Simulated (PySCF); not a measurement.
AlF, SMILES [F][Al] (connectivity only; charge and spin as stated), neutral, multiplicity 1.

Coordinates come from a PBE0-D3(BJ)/def2-TZVPD optimisation.

Lowest vertical singlet excitation by several levels in PySCF, with rough processor times relative to the cheapest run on one machine. Each run also gave further roots (ADC and EOM-CCSD ionised and attached states too); roots are paired by order and the bases differ. EOM-CCSD serves as a yardstick, not as the true value; all levels that ended soundly for this molecule are listed, with differences from unrounded values.

```json
[
 {"level": "TDA-PBE/def2-TZVPD", "relative cost": "1", "S1 (eV)": "5.58", "S1 minus EOM-CCSD (eV)": "0.08"},
 {"level": "TDA-B3LYP/def2-TZVPD", "relative cost": "2", "S1 (eV)": "5.70", "S1 minus EOM-CCSD (eV)": "0.20"},
 {"level": "EOM-CCSD/aug-cc-pVDZ", "relative cost": "2", "S1 (eV)": "5.50", "S1 minus EOM-CCSD (eV)": "0.00"},
 {"level": "TDA-CAM-B3LYP/def2-TZVPD", "relative cost": "3", "S1 (eV)": "5.73", "S1 minus EOM-CCSD (eV)": "0.23"},
 {"level": "ADC(3)/aug-cc-pVDZ", "relative cost": "20", "S1 (eV)": "5.32", "S1 minus EOM-CCSD (eV)": "-0.18"}
]
```
